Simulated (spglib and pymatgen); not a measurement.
## Rb2Be2Si2O7 in Pnn2

Space group Pnn2 (No. 34); a = 5.1999 Å, b = 8.4391 Å, c = 9.0139 Å, α = 90.00°, β = 90.00°, γ = 90.00°

| atom | site | symmetry | x | y | z |
|---|---|---|---|---|---|
| Rb | 2b | ..2 | 0.5000 | 0.0000 | 0.4410 |
| Rb | 2a | ..2 | 0.0000 | 0.0000 | 0.0017 |
| Be | 4c | 1 | 0.0045 | 0.2592 | 0.3120 |
| Si | 4c | 1 | 0.0037 | 0.1963 | 0.6419 |
| O | 4c | 1 | 0.2190 | 0.2470 | 0.1951 |
| O | 4c | 1 | 0.0737 | 0.2645 | 0.4778 |
| O | 4c | 1 | 0.2213 | 0.2466 | 0.7631 |
| O | 2a | ..2 | 0.0000 | 0.0000 | 0.6283 |

Q: Generate every atomic position in the conventional cell.

A: 26 atoms, in fractional coordinates:

| atom | x | y | z |
|---|---|---|---|
| Rb | 0.0000 | 0.5000 | 0.9410 |
| Rb | 0.5000 | 0.0000 | 0.4410 |
| Rb | 0.0000 | 0.0000 | 0.0017 |
| Rb | 0.5000 | 0.5000 | 0.5017 |
| Be | 0.0045 | 0.2592 | 0.3120 |
| Be | 0.4955 | 0.7592 | 0.8120 |
| Be | 0.5045 | 0.2408 | 0.8120 |
| Be | 0.9955 | 0.7408 | 0.3120 |
| Si | 0.0037 | 0.1963 | 0.6419 |
| Si | 0.4963 | 0.6963 | 0.1419 |
| Si | 0.5037 | 0.3037 | 0.1419 |
| Si | 0.9963 | 0.8037 | 0.6419 |
| O | 0.2190 | 0.2470 | 0.1951 |
| O | 0.2810 | 0.7470 | 0.6951 |
| O | 0.7190 | 0.2530 | 0.6951 |
| O | 0.7810 | 0.7530 | 0.1951 |
| O | 0.0737 | 0.2645 | 0.4778 |
| O | 0.4263 | 0.7645 | 0.9778 |
| O | 0.5737 | 0.2355 | 0.9778 |
| O | 0.9263 | 0.7355 | 0.4778 |
| O | 0.2213 | 0.2466 | 0.7631 |
| O | 0.2787 | 0.7466 | 0.2631 |
| O | 0.7213 | 0.2534 | 0.2631 |
| O | 0.7787 | 0.7534 | 0.7631 |
| O | 0.0000 | 0.0000 | 0.6283 |
| O | 0.5000 | 0.5000 | 0.1283 |

Coordinates from mp-557027 of the Materials Project (computed, not measured). (spglib and pymatgen; tolerance 0.01 Å.)
